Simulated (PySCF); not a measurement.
Gas-phase reaction: NbF₅ + O + 3 Cl = NbOCl₃ + 5 F

Computed with PySCF (xtb for GFN2) and rigid-rotor harmonic-oscillator thermochemistry at 1 bar. † marks an energy on the PBE0/def2-TZVP geometry and frequencies; other levels use their own. Open shells (unrestricted): O (multiplicity 3, electronic degeneracy 9), Cl (multiplicity 2, electronic degeneracy 6), F (multiplicity 2, electronic degeneracy 6); the rest are closed-shell singlets. GFN2 has no spin-polarisation term. Spin-orbit splitting is ignored; it lowers the true energy and changes the entropy of O, Cl, F. B3LYP is the form with VWN-RPA correlation. Nb: scalar-relativistic def2 core potential, no spin-orbit coupling. The harmonic model lacks anharmonicity and excited electronic states, which grow with temperature; levels with a mode under 35 cm⁻¹ are left out. Soft modes under 120 cm⁻¹ make the harmonic entropy rough for NbF₅, NbOCl₃.

ΔH° and ΔS° at 298 K: B3LYP/def2-TZVP† 771 kJ, 146 J/K; GFN2-xTB 333 kJ, 146 J/K; M06-2X/def2-TZVP† 715 kJ, 146 J/K; PBE/def2-TZVP† 790 kJ, 146 J/K.

**Question.** With the heat capacities included, give log10 K (1 bar) at 500, 600, 800, 1200, 2000 K from B3LYP/def2-TZVP†, GFN2-xTB, M06-2X/def2-TZVP†, PBE/def2-TZVP†.

**Answer.** 
```
T (K)  B3LYP/def2-TZVP†  GFN2-xTB  M06-2X/def2-TZVP†  PBE/def2-TZVP†
-----  ----------------  --------  -----------------  --------------
500               -72.9     -27.1              -67.0           -74.9
600               -59.4     -21.3              -54.5           -61.1
800               -42.6     -14.1              -38.9           -43.9
1200              -25.8      -6.9              -23.4           -26.7
2000              -12.4      -1.2              -10.9           -12.9
```
